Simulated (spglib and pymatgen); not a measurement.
Total pair distribution g(r) of the ideal crystal, all pairs weighted alike, broadened by a Gaussian of σ = 0.08 Å:

```
r (Å)  g(r)
-----  ----
2.1    0.00
2.2    0.04
2.3    0.82
2.4    3.52
2.5    3.19
2.6    0.63
2.7    0.38
2.8    1.37
2.9    1.11
3.0    0.25
3.1    0.67
3.2    2.21
3.3    1.93
3.4    0.48
3.5    1.00
3.6    1.88
3.7    0.76
3.8    0.17
3.9    1.11
4.0    2.62
4.1    1.35
4.2    0.18
4.3    0.20
4.4    0.31
4.5    0.19
4.6    0.98
4.7    2.21
4.8    1.12
4.9    0.70
5.0    1.15
5.1    0.80
5.2    0.38
5.3    0.94
5.4    1.67
5.5    0.72
5.6    0.63
5.7    0.92
5.8    0.47
5.9    0.75
6.0    0.74
```

### Question
Which structure gives this pair distribution?
A) EuBRh3, Pm-3m (No. 221), a = b = c = 4.2258 Å, α = β = γ = 90.00°
B) Eu(SiRh)2, I4/mmm (No. 139), a = b = 4.0975 Å, c = 10.2374 Å, α = β = γ = 90.00°
C) Eu(AsRh)2, I4/mmm (No. 139), a = b = 4.0175 Å, c = 11.9271 Å, α = β = γ = 90.00°
D) EuSi3Rh, I4mm (No. 107), a = b = 4.2108 Å, c = 9.8850 Å, α = β = γ = 90.00°

### Answer
C, Eu(AsRh)2, I4/mmm (No. 139), a = b = 4.0175 Å, c = 11.9271 Å, α = β = γ = 90.00°

Other candidates: EuSi3Rh, DFT-relaxed, Materials Project mp-1068807; EuBRh3, DFT-relaxed, Materials Project mp-510377; Eu(SiRh)2, DFT-relaxed, Materials Project mp-21383.

Structure: Materials Project mp-638841, relaxed with DFT. Analysis: spglib and pymatgen, 0.01 Å.
